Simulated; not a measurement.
DFT, PBE, plane waves, the program's default PAW files: diamond-structure Si with a vacancy, atoms displaced (Si63), unrelaxed at the host's lattice constant, 63 atoms. Basis and mesh were picked for this test and aren't claimed converged.

```yaml
cell: 10.86, 10.86, 10.86 Å; 90, 90, 90°
distance_to_the_nearest_atom: 2.25 to 2.36 Å
task: single point
k mesh: 2×2×2
hamiltonian.xc: pbe
kind_of_files: paw
scf.occupations.method: gaussian
scf.occupations.width: 0.05 eV
output.forces: true
memory maximum (--max-ram): 200GiB
accuracy: medium (default)
basis.precision: auto (default)
basis.xc_grid: 2 (default)
scf.eigensolver.kind: auto (default)
scf.mixing.algorithm: auto (default)
scf.mixing.preconditioner: auto (default)
scf.convergence.dr2_threshold: 1e-06 (default)
scf.lower_state_search: light (default)
k-points after symmetry: 8
bands_at_the_start: 189
electrons: 252
plane waves at Γ: 25173
cutoff (eV): 420
FFT grid: 75×75×75
symmetry_operations: 1
```

It runs on a single node (Arm Neoverse V2, 96 cores on 1 socket, no SMT, 1 L3 cache group).

Each time is the median wall time of two to five repeats, run one at a time on the otherwise empty machine; start-up is included. Processes are pinned to neighbouring cores unless said otherwise. The build: release build for Arm (Neoverse V2), one process with threads; another build can shift the numbers. Scratch files lie in a memory file system. The time of a restarted run leaves out the earlier run that it starts from.

All on 32 threads. Base settings, kept where nothing else is said: earlier_run = none (default) (scf.initial_density.chi_scale, scf.initial_density.normalization, checkpoint.read, checkpoint.density_extrapolation, kpoints.initial_grid not set). The settings tried:
- checkpoint.read = first.ck, earlier_run = first_atom_moved_ang=0 orbitals_saved=false scf.convergence.dr2_threshold=0.001
- checkpoint.read = first.ck, earlier_run = first_atom_moved_ang=0 orbitals_saved=false hamiltonian.xc=lda
- scf.initial_density.chi_scale = 0.1
- the base settings
- checkpoint.read = first.ck, earlier_run = first_atom_moved_ang=0.1 orbitals_saved=false
- checkpoint.read = first.ck, earlier_run = first_atom_moved_ang=0.03 orbitals_saved=false
- checkpoint.read = first.ck, earlier_run = first_atom_moved_ang=0 orbitals_saved=false kpoints.mp_grid.grid=1×1×1
- scf.initial_density.chi_scale = 0, scf.initial_density.normalization = cell
- checkpoint.read = first.ck, earlier_run = first_atom_moved_ang=0.1 orbitals_saved=false, checkpoint.density_extrapolation = none
- checkpoint.read = first.ck, earlier_run = first_atom_moved_ang=0.3 orbitals_saved=false
- kpoints.initial_grid = auto
- checkpoint.read = first.ck, earlier_run = first_atom_moved_ang=0 orbitals_saved=true scf.convergence.dr2_threshold=0.001
- checkpoint.read = first.ck, earlier_run = first_atom_moved_ang=0.1 orbitals_saved=false, checkpoint.density_extrapolation = follow_atoms
- checkpoint.read = first.ck, earlier_run = first_atom_moved_ang=0.03 orbitals_saved=true, checkpoint.density_extrapolation = none

Task: Which setting needs the fewest SCF iterations (all cycles of the run, searches included), and is it also the fastest?

Result: Fewest SCF iterations (all cycles of the run, searches included): checkpoint.read = first.ck, earlier_run = first_atom_moved_ang=0 orbitals_saved=false scf.convergence.dr2_threshold=0.001 (5); checkpoint.read = first.ck, earlier_run = first_atom_moved_ang=0 orbitals_saved=true scf.convergence.dr2_threshold=0.001 (5). Shortest time: checkpoint.read = first.ck, earlier_run = first_atom_moved_ang=0 orbitals_saved=true scf.convergence.dr2_threshold=0.001, 3.6 s. All converged.

| setting | SCF iterations (all cycles of the run, searches included) | applications of H to a band | wall time |
|---|---|---|---|
| checkpoint.read = first.ck, earlier_run = first_atom_moved_ang=0 orbitals_saved=true scf.convergence.dr2_threshold=0.001 | 5 | 13880 | 3.6 s |
| checkpoint.read = first.ck, earlier_run = first_atom_moved_ang=0 orbitals_saved=false scf.convergence.dr2_threshold=0.001 | 5 | 22368 | 4.6 s |
| the base settings | 8 | 23278 | 4.9 s |
| checkpoint.read = first.ck, earlier_run = first_atom_moved_ang=0.03 orbitals_saved=true, checkpoint.density_extrapolation = none | 9 | 23621 | 5.1 s |
| checkpoint.read = first.ck, earlier_run = first_atom_moved_ang=0.03 orbitals_saved=false | 7 | 25983 | 5.2 s |
| scf.initial_density.chi_scale = 0.1 | 9 | 26111 | 5.4 s |
| scf.initial_density.chi_scale = 0, scf.initial_density.normalization = cell | 9 | 26111 | 5.4 s |
| checkpoint.read = first.ck, earlier_run = first_atom_moved_ang=0.1 orbitals_saved=false, checkpoint.density_extrapolation = follow_atoms | 8 | 26411 | 5.4 s |
| checkpoint.read = first.ck, earlier_run = first_atom_moved_ang=0.1 orbitals_saved=false | 8 | 26411 | 5.4 s |
| checkpoint.read = first.ck, earlier_run = first_atom_moved_ang=0.3 orbitals_saved=false | 9 | 28203 | 5.7 s |
| checkpoint.read = first.ck, earlier_run = first_atom_moved_ang=0 orbitals_saved=false kpoints.mp_grid.grid=1×1×1 | 8 | 28574 | 5.7 s |
| checkpoint.read = first.ck, earlier_run = first_atom_moved_ang=0 orbitals_saved=false hamiltonian.xc=lda | 8 | 30001 | 5.8 s |
| checkpoint.read = first.ck, earlier_run = first_atom_moved_ang=0.1 orbitals_saved=false, checkpoint.density_extrapolation = none | 10 | 29931 | 6.0 s |
| kpoints.initial_grid = auto | 17 | 29955 | 6.4 s |

Keys are those of the program.
